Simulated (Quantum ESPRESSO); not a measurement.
Worked example: self-consistent single point of InP (P1, 2 atoms in the cell) in Quantum ESPRESSO

Computed with PBE, GBRV 1.5 ultrasoft (PBE) pseudopotentials (plane waves; Quantum ESPRESSO).

The input file:

```fortran
&control
 calculation = 'scf'
 prefix = 'inp'
 outdir = './tmp'
 pseudo_dir = './'
 tprnfor = .true.
 tstress = .true.
/
&system
 ibrav = 0
 nat = 2
 ntyp = 2
 ecutwfc = 40
 ecutrho = 200
 occupations = 'smearing'
 smearing = 'fd'
 degauss = 0.0036749
/
&electrons
 conv_thr = 1e-10
 mixing_beta = 0.3
/
ATOMIC_SPECIES
In   114.8180  in_pbe_v1.4.uspp.F.UPF
P     30.9738  p_pbe_v1.5.uspp.F.UPF
ATOMIC_POSITIONS crystal
In   -0.0014460000   -0.0006570000   -0.0003960000
P     0.2514460000    0.2506570000    0.2503960000
K_POINTS automatic
8 8 8  0 0 0
CELL_PARAMETERS angstrom
   0.0000000000     2.9519750000     2.9519750000
   2.9519750000     0.0000000000     2.9519750000
   2.9519750000     2.9519750000     0.0000000000
```

Log, with long lists cut:

```
     G-vector sticks info
     --------------------
     sticks:   dense  smooth     PW     G-vecs:    dense   smooth      PW
     Sum         847     685    211                16529    11935    2085

     bravais-lattice index     =            0
     lattice parameter (alat)  =       7.8891  a.u.
     unit-cell volume          =     347.1879 (a.u.)^3
     number of atoms/cell      =            2
     number of atomic types    =            2
     number of electrons       =        18.00
     number of Kohn-Sham states=           13
     kinetic-energy cutoff     =      40.0000  Ry
     charge density cutoff     =     200.0000  Ry
     scf convergence threshold =      1.0E-10
     mixing beta               =       0.3000
     number of iterations used =            8  plain     mixing
     Exchange-correlation=  SLA  PW   PBX  PBC
                           (   1   4   3   4   0   0   0)

     crystal axes: (cart. coord. in units of alat)
               a(1) = (   0.000000   0.707107   0.707107 )
               a(2) = (   0.707107   0.000000   0.707107 )
               a(3) = (   0.707107   0.707107   0.000000 )

     reciprocal axes: (cart. coord. in units 2 pi/alat)
               b(1) = ( -0.707107  0.707107  0.707107 )
               b(2) = (  0.707107 -0.707107  0.707107 )
               b(3) = (  0.707107  0.707107 -0.707107 )

     ./in_pbe_v1.4.uspp.F.UPF
     Pseudo is Ultrasoft + core correction, Zval = 13.0
     Using radial grid of  889 points,  6 beta functions with:
     Q(r) pseudized with  6 coefficients,  rinner =    1.400   1.400   1.400
                                                       1.400   1.400

     ./p_pbe_v1.5.uspp.F.UPF
     Pseudo is Ultrasoft + core correction, Zval =  5.0
     Using radial grid of  903 points,  6 beta functions with:
     Q(r) pseudized with  8 coefficients,  rinner =    1.300   1.300   1.300
                                                       1.300   1.300

     atomic species   valence    mass     pseudopotential
     In               13.00   114.81800     In( 1.00)
     P                 5.00    30.97380     P ( 1.00)

     No symmetry found

   Cartesian axes

     site n.     atom                  positions (alat units)
         1        In     tau(   1) = (  -0.0007446  -0.0013025  -0.0014870  )
         2        P      tau(   2) = (   0.3542980   0.3548559   0.3550404  )

     number of k points=   260  Fermi-Dirac smearing, width (Ry)=  0.0037

     Number of k-points >= 100: set verbosity='high' to print them.

     Dense  grid:    16529 G-vectors     FFT dimensions: (  36,  36,  36)

     Smooth grid:    11935 G-vectors     FFT dimensions: (  32,  32,  32)

     Initial potential from superposition of free atoms

     starting charge      16.4998, renormalised to      18.0000

     Self-consistent Calculation

     iteration #  1     ecut=    40.00 Ry     beta= 0.30
     Davidson diagonalization with overlap
     ethr =  1.00E-02,  avg # of iterations =  4.8

     total energy              =    -148.68817141 Ry
     estimated scf accuracy    <       2.56142436 Ry

     iteration #  2     ecut=    40.00 Ry     beta= 0.30
     Davidson diagonalization with overlap
     ethr =  1.00E-02,  avg # of iterations =  2.0

     total energy              =    -149.00789888 Ry
     estimated scf accuracy    <       0.12498918 Ry

     iteration #  3     ecut=    40.00 Ry     beta= 0.30
     Davidson diagonalization with overlap
     ethr =  6.94E-04,  avg # of iterations =  2.0

     total energy              =    -149.02604631 Ry
     estimated scf accuracy    <       0.01413224 Ry

   [... 7 blocks of this kind left out ...]

     iteration # 11     ecut=    40.00 Ry     beta= 0.30
     Davidson diagonalization with overlap
     ethr =  3.76E-11,  avg # of iterations =  2.4

     total energy              =    -149.02793905 Ry
     estimated scf accuracy    <          1.8E-09 Ry

     iteration # 12     ecut=    40.00 Ry     beta= 0.30
     Davidson diagonalization with overlap
     ethr =  1.02E-11,  avg # of iterations =  2.4

     End of self-consistent calculation

     Number of k-points >= 100: set verbosity='high' to print the bands.

     the Fermi energy is     7.0373 ev

!    total energy              =    -149.02793909 Ry
     estimated scf accuracy    <          1.1E-11 Ry
     smearing contrib. (-TS)   =      -0.00000130 Ry
     internal energy E=F+TS    =    -149.02793779 Ry

     The total energy is F=E-TS. E is the sum of the following terms:
     one-electron contribution =     -56.68765938 Ry
     hartree contribution      =      40.45749971 Ry
     xc contribution           =     -43.73092764 Ry
     ewald contribution        =     -89.06685048 Ry

     convergence has been achieved in  12 iterations

     Forces acting on atoms (cartesian axes, Ry/au):

     atom    1 type  1   force =     0.00174724    0.00320327    0.00367578
     atom    2 type  2   force =    -0.00174724   -0.00320327   -0.00367578

     Total force =     0.007325     Total SCF correction =     0.000005

          total   stress  (Ry/bohr**3)                   (kbar)     P=       11.22
   0.00007644  -0.00002031  -0.00001771           11.24       -2.99       -2.61
  -0.00002031   0.00007625  -0.00000973           -2.99       11.22       -1.43
  -0.00001771  -0.00000973   0.00007617           -2.61       -1.43       11.20

   JOB DONE.
```

The run converged in 12 iterations.

The starting cell comes from a database of computed structures (which also holds hypothetical and non-ambient phases and stackings), without a prior relaxation at this level. Its atoms were displaced at random from the sites of space group no. 216.

Cost on one core of a shared machine: roughly 70 s.
